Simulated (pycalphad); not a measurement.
**Mg-Al-Li at 675 K**

Computed with pycalphad from the COST 507 light-alloy database (1999), at 1 atm. The database dates from 1999; later assessments differ in places, in temperatures and in the compounds included. Amounts are mole fractions of atoms.

Q: Which three-phase equilibria does the isothermal section hold for x(Al) up to 0.12 and x(Li) up to 0.12?

A: 
| three-phase field | corner 1 (Al, Li in at.%) | corner 2 (Al, Li in at.%) | corner 3 (Al, Li in at.%) |
|---|---|---|---|
| ALLI + hcp + liquid | 49.0, 48.7 | 10.0, 7.5 | 28.6, 14.9 |
Found on a grid of 20 by 20 compositions; narrower fields can be missed.

Database names, with the compositions (at.%) that they take in these runs: ALLI: Al 48 Li 49 Mg 2.
